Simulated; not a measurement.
Si (diamond structure), cell Si64, begun in the crystal structure [in the run: it stayed crystalline; mean temperature 294 K (target 300 K); density 2.28 g/cm³; Γ point only, which a denser mesh shifts by -0.8 GPa in pressure and 0.03 eV/Å in forces]. 

Q: Sketch as numbers the mass-weighted velocity spectrum (vibrational or phonon density of states, unit area over THz) that r2SCAN gives.

A: 
```
f (THz)  total
-------  -----
0.3      0.000
1.0      0.000
1.7      0.000
2.4      0.000
3.1      0.042
3.8       0.15
4.5       0.17
5.2      0.001
5.9      0.058
6.6       0.13
7.3      0.039
8.1      0.019
8.8      0.052
9.5      0.002
10.2     0.032
10.9     0.043
11.6     0.042
12.3     0.095
13.0     0.058
13.7      0.16
14.4      0.25
15.1     0.043
15.8     0.031
16.6     0.001
17.3     0.001
```
Each row is the mean over a bin 0.7 THz wide; the run resolves 0.5 THz. So small a cell holds few wavevectors, so the spectrum is spikier than the bulk's.
